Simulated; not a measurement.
# Fe(100) / 1 layer Al(100) / Fe(100): resistance against film thickness, part 2 of 2

How does the resistance across the layers grow with the film in Fe(100) / 1 layer Al(100) / Fe(100)?

unnamed code; plane-wave DFT, PBE, PAW files, collinear spin; ballistic transport by layer matching (Landauer), zero bias; PAW set soft_1.

So far. Step 4 (With 5 layers, k-mesh 13×13×1, film layers 5): The conductance of the junction is 3.2e14 S/m², 31 % under the 4.7e14 S/m² of the last finished run.

## (5) With 7 layers, k-mesh 13×13×1, film layers 7

The stack now holds 7 film layers; the k-mesh follows the cell, and the energies span -0.27 to 0.27 eV.

System of this step: Fe(100) / 7 layers Al(100) / Fe(100). The cell holds 20 atoms: 13 Fe and 7 Al. Cell: a = 2.866 Å, b = 2.866 Å, c = 32.759 Å, α = 90.0°, β = 90.0°, γ = 90.0°. It derives from Fe and Al. Regions: lead, 13 atoms (13 Fe); films, 7 atoms (7 Al). The structure is stacked along c, and the current runs across the ab planes.

The input, input.yaml:

```yaml
crystal:
  lattice:
    - [2.8665, 0.0, 0.0]
    - [0.0, 2.8665, 0.0]
    - [0.0, 0.0, 32.7591220657]
  atoms:
    - { symbol: Fe, position: [0.0, 0.0, 0.0218755862], spin: 3.0 }
    - { symbol: Fe, position: [0.5, 0.5, 0.0656267587], spin: 3.0 }
    - { symbol: Fe, position: [0.0, 0.0, 0.1093779312], spin: 3.0 }
    - { symbol: Fe, position: [0.5, 0.5, 0.1531291037], spin: 3.0 }
    - { symbol: Fe, position: [0.0, 0.0, 0.1968802762], spin: 3.0 }
    - { symbol: Fe, position: [0.5, 0.5, 0.2406314487], spin: 3.0 }
    - { symbol: Al, position: [0.0, 0.0, 0.2933095176] }
    - { symbol: Al, position: [0.5, 0.5, 0.354914483] }
    - { symbol: Al, position: [0.0, 0.0, 0.4165194484] }
    - { symbol: Al, position: [0.5, 0.5, 0.4781244138] }
    - { symbol: Al, position: [0.0, 0.0, 0.5397293791] }
    - { symbol: Al, position: [0.5, 0.5, 0.6013343445] }
    - { symbol: Al, position: [0.0, 0.0, 0.6629393099] }
    - { symbol: Fe, position: [0.5, 0.5, 0.7156173788], spin: 3.0 }
    - { symbol: Fe, position: [0.0, 0.0, 0.7593685513], spin: 3.0 }
    - { symbol: Fe, position: [0.5, 0.5, 0.8031197238], spin: 3.0 }
    - { symbol: Fe, position: [0.0, 0.0, 0.8468708963], spin: 3.0 }
    - { symbol: Fe, position: [0.5, 0.5, 0.8906220688], spin: 3.0 }
    - { symbol: Fe, position: [0.0, 0.0, 0.9343732413], spin: 3.0 }
    - { symbol: Fe, position: [0.5, 0.5, 0.9781244138], spin: 3.0 }
magnetization:
  spin_polarized: true
kpoints:
  mp_grid: { grid: [13, 13, 1] }
hamiltonian:
  xc: pbe
  pseudopotentials: { kind: paw, paw: { folder: soft_1 } }
scf:
  occupations: { method: fermi_dirac, width: 0.1 }
output:
  transmission:
    leads: [[0, 1]]
    kmesh: [26, 26]
    e_range: [-0.27, 0.27]
    de: 0.036
  write_potential: true
  write_density: true
  volumetric_format: npy
```

Started as:

```
> dft run input.yaml --threads 4 --pin off --max-ram 8192MiB --backend cpu --events-out ev --progress --plain --runs-dir out
```

Elapsed: 6.2 min, on 4 threads of Arm Neoverse V1, shared host; peak memory 2.2 GiB; 23 min of CPU time.

This step gave:

```yaml
free_energy: -62009.3069 eV
energy_at_zero_smearing: -62009.0293 eV
fermi_energy: 13.38 eV
magnetization: 28.57 μB
absolute_magnetization: 30.70 μB
step_of_the_lead_s_potential: 8.1 meV
conductance_of_the_junction: 2.75e14 S/m²
junction_conductance_per_cell: 0.2912 G₀
estimated_errors_of_the_junction_s_conductance: 0.2, 0.4, 11.1, 7.5, 1.9 % (energy step, band edges, k-mesh, leads' steps, distance from neutral)
area_resistance_that_the_stack_adds_contact_term_taken_off_spin_by_spin: 2.813 fΩ m²
```

Per spin. The transmission, zone mean by energy, zero at the Fermi level:

```
energy (eV)   T up  T down
     -0.270  0.503   0.267
     -0.234  0.509   0.264
     -0.198  0.528   0.237
     -0.162  0.509   0.201
     -0.126  0.524   0.177
     -0.090  0.514   0.142
     -0.054  0.517   0.103
     -0.018  0.507  0.0883
      0.018  0.475  0.0783
      0.054  0.464  0.0844
      0.090  0.461  0.0812
      0.126  0.473  0.0769
      0.162  0.481  0.0844
      0.198  0.472  0.0855
      0.234  0.470   0.106
      0.270  0.488   0.111
```

The conductance of the junction is 2.7e14 S/m², 15 % under the 3.2e14 S/m² of the last finished run, no more than the error estimates, leads' steps apart, of 8.5 and 11 % together.

## (6) With 9 layers, k-mesh 13×13×1, film layers 9

The stack now holds 9 film layers; the k-mesh follows the cell, and the energies span -0.27 to 0.27 eV.

System of this step: Fe(100) / 9 layers Al(100) / Fe(100). The cell holds 22 atoms: 13 Fe and 9 Al. Its edges and angles: a = 2.866 Å, b = 2.866 Å, c = 36.795 Å, α = 90.0°, β = 90.0°, γ = 90.0°. It derives from Fe and Al. Regions: lead, 13 atoms (13 Fe); films, 9 atoms (9 Al). The structure is stacked along c, and the current runs across the ab planes.

input.yaml, the sections that differ from step 5:

```yaml
crystal:
  lattice:
    - [2.8665, 0.0, 0.0]
    - [0.0, 2.8665, 0.0]
    - [0.0, 0.0, 36.7953712273]
  atoms:
    - { symbol: Fe, position: [0.0, 0.0, 0.0194759552], spin: 3.0 }
    - { symbol: Fe, position: [0.5, 0.5, 0.0584278655], spin: 3.0 }
    - { symbol: Fe, position: [0.0, 0.0, 0.0973797758], spin: 3.0 }
    - { symbol: Fe, position: [0.5, 0.5, 0.1363316861], spin: 3.0 }
    - { symbol: Fe, position: [0.0, 0.0, 0.1752835964], spin: 3.0 }
    - { symbol: Fe, position: [0.5, 0.5, 0.2142355067], spin: 3.0 }
    - { symbol: Al, position: [0.0, 0.0, 0.2611350822] }
    - { symbol: Al, position: [0.5, 0.5, 0.3159823229] }
    - { symbol: Al, position: [0.0, 0.0, 0.3708295635] }
    - { symbol: Al, position: [0.5, 0.5, 0.4256768042] }
    - { symbol: Al, position: [0.0, 0.0, 0.4805240448] }
    - { symbol: Al, position: [0.5, 0.5, 0.5353712855] }
    - { symbol: Al, position: [0.0, 0.0, 0.5902185262] }
    - { symbol: Al, position: [0.5, 0.5, 0.6450657668] }
    - { symbol: Al, position: [0.0, 0.0, 0.6999130075] }
    - { symbol: Fe, position: [0.5, 0.5, 0.746812583], spin: 3.0 }
    - { symbol: Fe, position: [0.0, 0.0, 0.7857644933], spin: 3.0 }
    - { symbol: Fe, position: [0.5, 0.5, 0.8247164036], spin: 3.0 }
    - { symbol: Fe, position: [0.0, 0.0, 0.8636683139], spin: 3.0 }
    - { symbol: Fe, position: [0.5, 0.5, 0.9026202242], spin: 3.0 }
    - { symbol: Fe, position: [0.0, 0.0, 0.9415721345], spin: 3.0 }
    - { symbol: Fe, position: [0.5, 0.5, 0.9805240448], spin: 3.0 }
# magnetization, kpoints, hamiltonian, scf, output: as in step 5
```

Wall time 6.7 min (4 threads); peak memory 2.5 GiB.

Numbers from this step:

| Property | Result |
| --- | --- |
| free energy | -63084.3129 eV |
| energy at zero smearing | -63084.0198 eV |
| Fermi energy | 12.78 eV |
| magnetization | 28.68 μB |
| absolute magnetization | 30.75 μB |
| estimated errors of the lead's conductance | 0, 3, 1.2 % (band edges, k-mesh, distance from neutral) |
| lead conductance per cell | 1.442 G₀ |
| conductance of the junction | 3.21e14 S/m² |
| junction conductance per cell | 0.3408 G₀ |
| estimated errors of the junction's conductance | 0.1, 0.2, 10.9, 9.7, 0.9 % (energy step, band edges, k-mesh, leads' steps, distance from neutral) |
| area resistance that the stack adds (contact term taken off, spin by spin) | 2.333 fΩ m² |

Per spin. Transmission, zone mean against energy, zero at the Fermi level:

```
energy (eV)   T up  T down
     -0.270  0.492   0.293
     -0.234  0.492   0.264
     -0.198  0.487   0.257
     -0.162  0.486   0.220
     -0.126  0.501   0.200
     -0.090  0.501   0.214
     -0.054  0.534   0.170
     -0.018  0.556   0.134
      0.018  0.544   0.131
      0.054  0.522   0.128
      0.090  0.513   0.119
      0.126  0.533   0.107
      0.162  0.531  0.0884
      0.198  0.510  0.0800
      0.234  0.510  0.0667
      0.270  0.512  0.0674
```

The conductance of the junction is 3.2e14 S/m², 17 % over the 2.7e14 S/m² of the last finished run, no more than the error estimates, leads' steps apart, of 11 and 11 % together.

## (7) All levels side by side

Times are for 4 threads of Arm Neoverse V1, shared host. The series side by side:

```
no.  film layers  area resistance that the stack adds (contact term taken off, spin by spin) (fΩ m²)  conductance of the junction (S/m²)     time  memory (GiB)
  1            1                                                                               1.534                             4.08e14   11 min           2.2
  2            3                                                                               1.401                             4.68e14  4.8 min           1.7
  3            5                                                                               2.324                             3.22e14  5.6 min           2.0
  4            7                                                                               2.813                             2.75e14  6.2 min           2.2
  5            9                                                                               2.333                             3.21e14  6.7 min           2.5
```

## (8) With 3 layers

The same run once more with an input made wrong on purpose.

This step: plane-wave DFT, PBE, PAW files, collinear spin; ballistic transport by layer matching (Landauer), zero bias; changed: output.transmission.e_range = [-0.02, 0.02], output.transmission.de = 0.01, scf.max_iter = 75; PAW set soft_1.

System of this step: Fe(100) / 3 layers Al(100) / Fe(100). The cell holds 16 atoms: 13 Fe and 3 Al. Cell: a = 2.866 Å, b = 2.866 Å, c = 24.687 Å, α = 90.0°, β = 90.0°, γ = 90.0°. It derives from Fe and Al. Regions: lead, 13 atoms (13 Fe); films, 3 atoms (3 Al). The structure is stacked along c, and the current runs across the ab planes.

The input, input.yaml:

```yaml
crystal:
  lattice:
    - [2.8665, 0.0, 0.0]
    - [0.0, 2.8665, 0.0]
    - [0.0, 0.0, 24.6866237424]
  atoms:
    - { symbol: Fe, position: [0.0, 0.0, 0.0290288785], spin: 3.0 }
    - { symbol: Fe, position: [0.5, 0.5, 0.0870866354], spin: 3.0 }
    - { symbol: Fe, position: [0.0, 0.0, 0.1451443923], spin: 3.0 }
    - { symbol: Fe, position: [0.5, 0.5, 0.2032021492], spin: 3.0 }
    - { symbol: Fe, position: [0.0, 0.0, 0.2612599061], spin: 3.0 }
    - { symbol: Fe, position: [0.5, 0.5, 0.319317663], spin: 3.0 }
    - { symbol: Al, position: [0.0, 0.0, 0.3892214015] }
    - { symbol: Al, position: [0.5, 0.5, 0.4709711215] }
    - { symbol: Al, position: [0.0, 0.0, 0.5527208416] }
    - { symbol: Fe, position: [0.5, 0.5, 0.6226245801], spin: 3.0 }
    - { symbol: Fe, position: [0.0, 0.0, 0.680682337], spin: 3.0 }
    - { symbol: Fe, position: [0.5, 0.5, 0.7387400939], spin: 3.0 }
    - { symbol: Fe, position: [0.0, 0.0, 0.7967978508], spin: 3.0 }
    - { symbol: Fe, position: [0.5, 0.5, 0.8548556077], spin: 3.0 }
    - { symbol: Fe, position: [0.0, 0.0, 0.9129133646], spin: 3.0 }
    - { symbol: Fe, position: [0.5, 0.5, 0.9709711215], spin: 3.0 }
magnetization:
  spin_polarized: true
kpoints:
  mp_grid: { grid: [13, 13, 1] }
hamiltonian:
  xc: pbe
  pseudopotentials: { kind: paw, paw: { folder: soft_1 } }
scf:
  occupations: { method: fermi_dirac, width: 0.1 }
  max_iter: 75
output:
  transmission:
    leads: [[0, 1]]
    kmesh: [26, 26]
    e_range: [-0.02, 0.02]
    de: 0.01
  write_potential: true
  write_density: true
  volumetric_format: npy
```

The job ended after 2.3 min (4 threads; peak memory 1.7 GiB; 8.3 min of CPU time).

Residual by cycle:

cycle, log10 residual and a bar from the least value:
```
        1        1.2 #############################
        3        1.6 ##############################
        4        1.5 ##############################
        6       -0.7 #######################
        8       -2.6 #################
       10       -2.3 ##################
       11       -3.4 ##############
       13       -4.1 ############
       15       -5.6 #######
       17       -6.6 ####
       18       -7.1 ##
       20       -7.8
```

The run finished. A setting was moved off its sound value on purpose, so it serves as a test and not as the result.

The fault put into the input: a range too narrow for a conductance (output.transmission.e_range = [-0.02, 0.02] and output.transmission.de = 0.01).

## (9) What came out

```yaml
area_resistance_1_layer: 1.53 fΩ m²
area_resistance_3_layers: 1.40 fΩ m²
area_resistance_5_layers: 2.32 fΩ m²
area_resistance_7_layers: 2.81 fΩ m²
area_resistance_9_layers: 2.33 fΩ m²
```

The stack adds 1.5 fΩ m² with 1 layer and 2.3 fΩ m² with 9. Between 3 and 9 layers it doesn't move one way: it lies between 1.40 (at 3) and 2.81 fΩ m² (at 7), and 1 of the steps exceeds the two runs' error estimates together. Atoms sit on ideal sites and aren't relaxed. One magnetic start was tried, and the two spins conduct in parallel without mixing. The program's error estimates for the conductances, leads' steps apart, run from 4.3 to 11 %.

[Logs are printed without paths, hosts, clocks, repeated set-up lines and the standing remarks that a program may print on its own settings, such as how far it seeks lower states.]

[Hosts, paths, dates, database ids (printed as entryN), source tags and the programs' standing remarks are cut or masked in the printed files.]
